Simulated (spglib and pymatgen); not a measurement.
Simulated powder pattern, Fe Kα, λ = 1.93735 Å (kinematic, ideal powder, no thermal factors, no anomalous dispersion; the 14 strongest lines at most, above 1 %, up to 2θ = 90°):

```json
[
 {"2θ (°)": "21.32", "I/Imax (%)": "15"},
 {"2θ (°)": "35.71", "I/Imax (%)": "69"},
 {"2θ (°)": "36.58", "I/Imax (%)": "100"},
 {"2θ (°)": "37.93", "I/Imax (%)": "61"},
 {"2θ (°)": "40.19", "I/Imax (%)": "15"},
 {"2θ (°)": "44.10", "I/Imax (%)": "22"},
 {"2θ (°)": "46.02", "I/Imax (%)": "18"},
 {"2θ (°)": "46.36", "I/Imax (%)": "22"},
 {"2θ (°)": "49.04", "I/Imax (%)": "16"},
 {"2θ (°)": "61.08", "I/Imax (%)": "19"},
 {"2θ (°)": "62.44", "I/Imax (%)": "27"},
 {"2θ (°)": "65.06", "I/Imax (%)": "21"},
 {"2θ (°)": "65.18", "I/Imax (%)": "29"},
 {"2θ (°)": "72.16", "I/Imax (%)": "25"}
]
```

Problem. Which structure gives this pattern?
A) ZnS, P3m1 (No. 156), a = b = 3.8085 Å, c = 31.1364 Å, α = β = 90.00°, γ = 120.00°
B) Rh3S4, C2/m (No. 12), a = 10.4173 Å, b = 10.8078 Å, c = 6.2657 Å, α = γ = 90.00°, β = 107.92°
C) Sb2S3, Pmn2₁ (No. 31), a = 3.8774 Å, b = 12.2011 Å, c = 11.2143 Å, α = β = γ = 90.00°
D) HgS, P6₃mc (No. 186), a = b = 4.1964 Å, c = 6.8703 Å, α = β = 90.00°, γ = 120.00°

Solution. B, Rh3S4, C2/m (No. 12), a = 10.4173 Å, b = 10.8078 Å, c = 6.2657 Å, α = γ = 90.00°, β = 107.92°

Other candidates: Sb2S3, DFT-relaxed, Materials Project mp-1189633; ZnS, DFT-relaxed, Materials Project mp-557308; HgS, DFT-relaxed, Materials Project mp-973676.

The structure is the DFT-relaxed one (GGA, GGA+U or r2SCAN) of Materials Project entry mp-29841. (spglib and pymatgen; tolerance 0.01 Å.)
